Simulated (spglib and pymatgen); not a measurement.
This cell was written in a non-standard basis with a shifted origin.

```
DyIn2Ni
1.0
   -1.20969    -1.48980    -5.28883
   -5.90663    -3.55882     2.35347
   -4.23790     0.78467    -9.44951
Dy In Ni
2 4 2
Direct
  0.33271   0.25504   0.74484
  0.33271   0.75504   0.88204
  0.33271   0.55458   0.16937
  0.33271   0.95550   0.16937
  0.33271   0.05458   0.45751
  0.33271   0.45550   0.45751
  0.33271   0.75504   0.60192
  0.33271   0.25504   0.02496
```

**Question.** Determine the space group and list the independent atoms.

**Answer.** Orthorhombic, point group mmm, Pearson symbol oS16; the primitive cell holds 8 atoms. Sites, in one of the equivalent choices of origin:

Space group Cmcm (No. 63); a = 4.330 Å, b = 10.386 Å, c = 7.286 Å, α = 90.00°, β = 90.00°, γ = 90.00°

```json
[
 {"atom": "Dy", "site": "4c", "symmetry": "m2m", "x": "0.0000", "y": "0.5686", "z": "0.2500"},
 {"atom": "In", "site": "8f", "symmetry": "m..", "x": "0.0000", "y": "0.1441", "z": "0.5495"},
 {"atom": "Ni", "site": "4c", "symmetry": "m2m", "x": "0.0000", "y": "0.2885", "z": "0.2500"}
]
```

Coordinates from mp-1079916 of the Materials Project (computed, not measured). (spglib and pymatgen; tolerance 0.01 Å.)
